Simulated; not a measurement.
## Convergence study of the k-point mesh for a (100) slab of MnS (cut from a parent of space group no. 225; 8 atoms in the cell)

```
MnS
1.0
    3.70955     0.00000     0.00000
   -3.70955     3.70955     0.00000
    0.00000     0.00000    21.86912
Mn S
4 4
Direct
  0.00000   0.00000   0.44003
  0.00000   0.50000   0.32009
  0.00000   0.00000   0.67991
  0.00000   0.50000   0.55997
  0.00000   0.00000   0.32009
  0.00000   0.50000   0.44003
  0.00000   0.00000   0.55997
  0.00000   0.50000   0.67991
```
Moments meant for the start (each program seeds them in its own way; μB, in the order of the atoms Mn Mn Mn Mn S S S S): 4.0 4.0 4.0 4.0 0.0 0.0 0.0 0.0.

Method: PBE (plane waves, PAW).

Base settings: basis.ecutwfc = 30.9 Ry; kpoints.mp_grid.grid = 5 5 1; hamiltonian.xc = pbe; hamiltonian.pseudopotentials = {kind: paw} (the program's default PAW files); magnetization.spin_polarized = true; scf.occupations.method = fermi_dirac; scf.occupations.width = 0.0015 Ry.

Only quantities that move along the ladder and can be compared are tabulated.

The magnetic state is not the same in all runs (site moments differ, or a search went on to a lower state), so steps between rows are not convergence errors alone.

These are the values that this program gave, and no reference: magnetic slabs can end in a higher state.

The starting cell has typed, rounded lattice constants, without a prior relaxation at this level. The slab is cut from that crystal, and its faces are unrelaxed. Its lattice was rescaled by up to half a per cent. The magnetic order is the one reached from the typed start; others were not searched systematically. The program warned that, by what it read of turns of the moments, another magnetic order lies lower. Without a gap this mesh is coarse (it stands for a supercell whose shortest in-plane vector is 19 Å).

```csv
kpoints.mp_grid.grid,free energy less the last step's (meV/atom),largest difference of a force vector from the last step's (eV/Å),net moment (μB/atom)
2 2 1,133.22,0.210,2.000
3 3 1,35.39,0.085,2.381
4 4 1,-5.16,0.044,2.375
5 5 1,-1.93,0.011,2.419
6 6 1,-1.55,0.028,2.433
7 7 1,-1.40,0.020,2.423
8 8 1,-0.91,0.012,2.425
9 9 1,0.11,0.019,2.425
11 11 1,0.45,0.008,2.427
12 12 1,0.73,0.007,2.424
15 15 1,0.00,0.005,2.418
17 17 1,-0.20,0.004,2.422
20 20 1,0.01,0.002,2.424
23 23 1,0.08,0.002,2.424
27 27 1,-0.04,0.002,2.421
32 32 1,0.00,0.000,2.423
```

Coarsest kpoints.mp_grid.grid that holds the net moment within 0.02 μB/atom of the last step, with all finer ones: 5 5 1; the step before is off by 0.048 μB/atom.

Coarsest kpoints.mp_grid.grid that holds the forces within 0.01 eV/Å of the last step, with all finer ones: 11 11 1; the step before is off by 0.019 eV/Å.

Coarsest kpoints.mp_grid.grid that holds the free energy within 1 meV/atom of the last step, with all finer ones: 8 8 1; the step before is off by 1.4 meV/atom.

Keys are those of the program.
